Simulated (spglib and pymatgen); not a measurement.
Space group I4₁/acd, origin choice 1 (No. 142); a = 7.4063 Å, b = 7.4063 Å, c = 14.9526 Å, α = 90.00°, β = 90.00°, γ = 90.00°

| atom | site | symmetry | x | y | z |
|---|---|---|---|---|---|
| Lu | 8b | 2.22 | 0.0000 | 0.0000 | 0.2500 |
| B | 32g | 1 | 0.1681 | 0.1386 | 0.0811 |
| Ru | 32g | 1 | 0.1149 | 0.3496 | 0.1883 |

Q: Do the factor-group analysis of the Γ-point phonons.

A: Point group 4/mmm, 36 atoms in the primitive cell, 108 modes. Γ = 6A1g + 7A2g + 7B1g + 6B2g + 14Eg + 6A1u + 7A2u + 7B1u + 6B2u + 14Eu. Acoustic: A2u + Eu. IR active: 6A2u + 13Eu. Raman active: 6A1g + 7B1g + 6B2g + 14Eg. Silent: 7A2g + 6A1u + 7B1u + 6B2u. (Labels as in phonopy's character tables, standard setting.)

The structure is the DFT-relaxed one (GGA, GGA+U or r2SCAN) of Materials Project entry mp-568184. By spglib and pymatgen, symprec 0.01 Å.
